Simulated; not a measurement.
A self-consistent single point of SiO2 (P4_2/mnm, 6 atoms in the cell) with the unnamed code.

Level of theory: PBEsol, default PAW files made with PBE (plane waves; the unnamed code).

```xyz
6
Lattice="4.2929 0.0000 0.0000 0.0000 4.2929 0.0000 0.0000 0.0000 2.7315" Properties=species:S:1:pos:R:3 pbc="T T T"
Si     2.1464     2.1464     1.3657
Si     0.0000     0.0000     0.0000
O      2.9756     2.9756     0.0000
O      1.3172     1.3172     0.0000
O      3.4636     0.8292     1.3657
O      0.8292     3.4636     1.3657
```

Reference input (self-consistent single point, DFT, PBE, plane waves, default PAW files): basis.ecutwfc = 420 eV; kpoints.mp_grid.grid = 8 8 12; hamiltonian.xc = pbe; hamiltonian.pseudopotentials = {kind: paw} (the program's default PAW files); scf.occupations.method = fixed. This run's input differs from it in these lines:

Input for the unnamed code:
```diff
@@ -17,3 +17,3 @@
 hamiltonian:
-  xc: pbe
+  xc: pbesol
   pseudopotentials: { kind: paw }
```

The program printed (abridged):

```
SCF iter   1: F=—  HF=-3492.661468 eV  |F-HF|=—  |Δ(HF+E_count)|=         —  Δρ=1.51e-2  dr2=8.05e-2  ethr=1.77e-3  ⟨swp⟩=4.5  Hψ=10455  notcnv=0  defer=418
all-band conjugate gradients solve this SCF's bands
preconditioner: auto → none
SCF iter   2: F=—  HF=-3492.638855 eV  |F-HF|=—  |Δ(HF+E_count)|=   2.26e-2  Δρ=4.99e-3  dr2=7.50e-3  ethr=2.52e-4  ⟨swp⟩=2.3  Hψ=4757  notcnv=0  defer=420
SCF iter   3: F=—  HF=-3492.636460 eV  |F-HF|=—  |Δ(HF+E_count)|=   2.40e-3  Δρ=1.11e-3  dr2=2.31e-4  ethr=2.34e-5  ⟨swp⟩=2.0  Hψ=3594  notcnv=0  defer=420
SCF iter   4: F=—  HF=-3492.636486 eV  |F-HF|=—  |Δ(HF+E_count)|=   2.60e-5  Δρ=9.78e-5  dr2=1.41e-6  ethr=7.23e-7  ⟨swp⟩=2.0  Hψ=3805  notcnv=0  defer=414
SCF iter   5: F=—  HF=-3492.636433 eV  |F-HF|=—  |Δ(HF+E_count)|=   5.31e-5  Δρ=1.59e-5  dr2=5.16e-8  ethr=4.42e-9  ⟨swp⟩=2.1  Hψ=3407  notcnv=0  defer=215
SCF iter   6: F=-3492.636433 eV  HF=-3492.636433 eV  |F-HF|=1.86e-10  |Δ(HF+E_count)|=   2.91e-8  Δρ=1.92e-6  dr2=6.55e-10  ethr=1.61e-10  ⟨swp⟩=8.1  Hψ=12138  notcnv=0
SCF 1 converged in 6 iterations: F = -3492.636433 eV  dr2 = 6.55e-10
Free energy (F): -3492.636433 eV
Internal energy: -3492.636433 eV  (E = F + TS)
E sigma→0 (E₀):  -3492.636433 eV
Fermi energy:    9.279066 eV
--- Forces (eV/Å), atoms counted from 1 ---
  atom   1  Si    -0.00000000     0.00000000     0.00000000
  atom   2  Si    -0.00000000    -0.00000000     0.00000000
  atom   3  O     -0.22103305    -0.22103305     0.00000000
  atom   4  O      0.22103305     0.22103305     0.00000000
  atom   5  O      0.22103305    -0.22103305     0.00000000
  atom   6  O     -0.22103305     0.22103305     0.00000000
--- Stress (GPa, compression-positive) ---
      -16.533117       0.000000       0.000000
        0.000000     -16.533117       0.000000
        0.000000       0.000000     -20.048192
  P = ⅓ Tr σ = -17.7048 GPa (-177.048 kbar)
  The stress holds the Pulay correction. Without it, at fixed plane waves, as pw.x and ABINIT print it: P = -18.7787 GPa
```

The run converged in 6 iterations. Against the reference run the pressure goes from -11.55 to -17.70 GPa, the largest force goes from 0.284 to 0.313 eV/Å and the gap on the mesh goes from 4.323 to 4.279 eV.

The starting cell comes from a database of computed structures (which also holds hypothetical and non-ambient phases and stackings), without a prior relaxation at this level. Its lattice was rescaled by a random factor within 2.5 % of one. With a pressure of about -18 GPa the cell is away from its equilibrium volume at this level. The unnamed code's pressure includes its estimate of the finite-basis (Pulay) stress. Without the estimate this run gives -18.78 GPa.
